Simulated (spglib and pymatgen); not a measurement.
Simulated powder pattern, Fe Kα, λ = 1.93735 Å (kinematic, ideal powder, no thermal factors, no anomalous dispersion; the 14 strongest lines at most, above 1 %, up to 2θ = 90°):

```tsv
2θ (°)	I/Imax (%)
22.25	100
28.27	52
34.42	22
42.96	55
45.39	16
45.74	88
51.43	68
54.64	8.8
64.54	17
66.41	33
82.66	17
84.61	15
88.39	28
88.88	16
```

### Question
Which structure gives this pattern?
(A) NaCd4As3, R-3m, hexagonal axes (No. 166), a = b = 4.5447 Å, c = 34.1504 Å, α = β = 90.00°, γ = 120.00°
(B) Na2CdSn, P6₃/mmc (No. 194), a = b = 4.9853 Å, c = 10.0425 Å, α = β = 90.00°, γ = 120.00°
(C) Na2CdCl4, Pbam (No. 55), a = 7.0048 Å, b = 11.9426 Å, c = 3.9302 Å, α = β = γ = 90.00°
(D) NaCdF3, R3c, hexagonal axes (No. 161), a = b = 5.7262 Å, c = 14.9765 Å, α = β = 90.00°, γ = 120.00°

### Answer
B, Na2CdSn, P6₃/mmc (No. 194), a = b = 4.9853 Å, c = 10.0425 Å, α = β = 90.00°, γ = 120.00°

Other candidates: Na2CdCl4, DFT-relaxed, Materials Project mp-28658; NaCdF3, DFT-relaxed, Materials Project mp-4360; NaCd4As3, DFT-relaxed, Materials Project mp-1078578.

The structure is the DFT-relaxed one (GGA, GGA+U or r2SCAN) of Materials Project entry mp-30492. By spglib and pymatgen, symprec 0.01 Å.
